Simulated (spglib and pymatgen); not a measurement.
## TiSb(PO$_{4}$)$_{3}$: one structure

```cif
data_O72P18Sb6Ti6
_chemical_formula_sum 'Ti6 Sb6 P18 O72'
_space_group_name_H-M_alt 'R3c :H'
_space_group_IT_number 161
_space_group_name_Hall 'R 3 -2"c'
_cell_length_a 8.63832
_cell_length_b 8.63832
_cell_length_c 21.84289
_cell_angle_alpha 90.000
_cell_angle_beta 90.000
_cell_angle_gamma 120.000
loop_
_atom_site_label
_atom_site_type_symbol
_atom_site_symmetry_multiplicity
_atom_site_Wyckoff_symbol
_atom_site_fract_x
_atom_site_fract_y
_atom_site_fract_z
_atom_site_occupancy
Ti1 Ti 6 a 0.00000 0.00000 0.13833 1
Sb1 Sb 6 a 0.00000 0.00000 0.35711 1
P1 P 18 b 0.38327 0.04669 0.08198 1
O1 O 18 b 0.20843 0.17173 0.30839 1
O2 O 18 b 0.19730 0.02603 0.08943 1
O3 O 18 b 0.03345 0.19235 0.41325 1
O4 O 18 b 0.17488 0.19174 0.19237 1
```

Problem. Which lines does a powder of this crystal give with Cu Kα radiation (λ = 1.54184 Å)?

Solution. Simulated powder pattern, Cu Kα, λ = 1.54184 Å (kinematic, ideal powder, no thermal factors, no anomalous dispersion; the 30 strongest lines at most, above 1 %, up to 2θ = 90°):

```json
[
 {"2θ (°)": "14.35", "d (Å)": "6.172", "I/Imax (%)": "82", "hkl": "(0 1 -1 2)"},
 {"2θ (°)": "20.13", "d (Å)": "4.411", "I/Imax (%)": "100", "hkl": "(1 0 -1 4)"},
 {"2θ (°)": "20.56", "d (Å)": "4.319", "I/Imax (%)": "62", "hkl": "(1 1 -2 0)"},
 {"2θ (°)": "23.96", "d (Å)": "3.715", "I/Imax (%)": "80", "hkl": "(1 1 -2 3)"},
 {"2θ (°)": "25.17", "d (Å)": "3.539", "I/Imax (%)": "8.0", "hkl": "(2 0 -2 2)"},
 {"2θ (°)": "28.93", "d (Å)": "3.086", "I/Imax (%)": "68", "hkl": "(0 2 -2 4)"},
 {"2θ (°)": "31.91", "d (Å)": "2.804", "I/Imax (%)": "12", "hkl": "(2 1 -3 1)"},
 {"2θ (°)": "32.16", "d (Å)": "2.784", "I/Imax (%)": "47", "hkl": "(1 1 -2 6)"},
 {"2θ (°)": "32.72", "d (Å)": "2.737", "I/Imax (%)": "13", "hkl": "(1 2 -3 2)"},
 {"2θ (°)": "34.98", "d (Å)": "2.565", "I/Imax (%)": "7.1", "hkl": "(0 1 -1 8)"},
 {"2θ (°)": "35.76", "d (Å)": "2.511", "I/Imax (%)": "27", "hkl": "(2 1 -3 4)"},
 {"2θ (°)": "36.02", "d (Å)": "2.494", "I/Imax (%)": "24", "hkl": "(3 0 -3 0)"},
 {"2θ (°)": "40.92", "d (Å)": "2.205", "I/Imax (%)": "6.6", "hkl": "(2 0 -2 8)"},
 {"2θ (°)": "44.44", "d (Å)": "2.038", "I/Imax (%)": "6.8", "hkl": "(3 1 -4 2)"},
 {"2θ (°)": "46.22", "d (Å)": "1.964", "I/Imax (%)": "23", "hkl": "(1 2 -3 8)"},
 {"2θ (°)": "46.84", "d (Å)": "1.940", "I/Imax (%)": "18", "hkl": "(1 3 -4 4)"},
 {"2θ (°)": "48.25", "d (Å)": "1.886", "I/Imax (%)": "6.6", "hkl": "(0 2 -2 10)"},
 {"2θ (°)": "49.05", "d (Å)": "1.857", "I/Imax (%)": "17", "hkl": "(2 2 -4 6)"},
 {"2θ (°)": "49.44", "d (Å)": "1.843", "I/Imax (%)": "6.6", "hkl": "(0 4 -4 2)"},
 {"2θ (°)": "52.97", "d (Å)": "1.729", "I/Imax (%)": "19", "hkl": "(2 1 -3 10)"},
 {"2θ (°)": "54.72", "d (Å)": "1.677", "I/Imax (%)": "7.1", "hkl": "(1 1 -2 12)"},
 {"2θ (°)": "55.64", "d (Å)": "1.652", "I/Imax (%)": "12", "hkl": "(3 1 -4 8)"},
 {"2θ (°)": "56.18", "d (Å)": "1.637", "I/Imax (%)": "15", "hkl": "(3 2 -5 4)"},
 {"2θ (°)": "56.36", "d (Å)": "1.632", "I/Imax (%)": "19", "hkl": "(4 1 -5 0)"},
 {"2θ (°)": "59.95", "d (Å)": "1.543", "I/Imax (%)": "6.6", "hkl": "(0 4 -4 8)"},
 {"2θ (°)": "61.66", "d (Å)": "1.504", "I/Imax (%)": "13", "hkl": "(1 3 -4 10)"},
 {"2θ (°)": "62.34", "d (Å)": "1.490", "I/Imax (%)": "9.0", "hkl": "(1 4 -5 6)+(4 1 -5 6)"},
 {"2θ (°)": "64.74", "d (Å)": "1.440", "I/Imax (%)": "6.9", "hkl": "(2 0 -2 14)"},
 {"2θ (°)": "68.71", "d (Å)": "1.366", "I/Imax (%)": "6.4", "hkl": "(1 2 -3 14)"},
 {"2θ (°)": "72.44", "d (Å)": "1.305", "I/Imax (%)": "11", "hkl": "(5 1 -6 4)"}
]
```

The structure is the DFT-relaxed one (GGA, GGA+U or r2SCAN) of Materials Project entry mp-1043703. By spglib and pymatgen, symprec 0.01 Å.
